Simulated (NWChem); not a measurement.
CH6BO2P; SMILES COB(O)P

```xyz
11

B      0.6182     0.0063     0.0000
O      1.9453    -0.2826     0.0204
H      2.1346    -1.2230    -0.0121
O      0.3018     1.3211     0.0148
C     -1.0044     1.8212     0.0224
H     -1.6886     1.1996     0.6276
H     -0.9902     2.8329     0.4533
H     -1.4105     1.8913    -1.0013
P     -0.7759    -1.3714     0.0787
H     -0.0142    -2.4106    -0.5361
H     -1.4334    -0.9862    -1.1278
```
Atoms are numbered in this order, from 1.

Results from NWChem. Medium grid unless said otherwise, to which SCAN and Minnesota functionals are sensitive. Structure relaxed at the PBE0/def2-SVP level. Hybrids' shares of exact exchange are those that their runs print; pure functionals count as 0. The functionals differ in more than this share.

| row | share of exact exchange | highest occupied level (eV) |
|---|---|---|
| PBE/def2-SVP | 0.00 | -5.97 |
| OLYP/def2-SVP | 0.00 | -5.83 |
| B3LYP/def2-SVP | 0.20 | -6.97 |
| PBE0/def2-SVP | 0.25 | -7.24 |
| r2SCAN0/def2-SVP | 0.25 | -7.43 |
| M06/def2-SVP | 0.27 | withheld |

Fit a straight line of the last column on the one before it, predict the withheld value, and compare with the run.


1. Means of the 5 shown rows: x = 0.140, y = -6.688. Slope Σ(x − x̄)(y − ȳ)/Σ(x − x̄)² = -0.3799/0.06700 = -5.670; intercept -5.894.
2. The shown rows scatter about the line by 0.080 (root mean square); the largest residual is -0.12, at r2SCAN0/def2-SVP.
3. At x = 0.27 (M06/def2-SVP; beyond the shown range) the line gives -7.42.
4. The run gives -7.21, +0.21 from the line, 2.6 times the scatter.
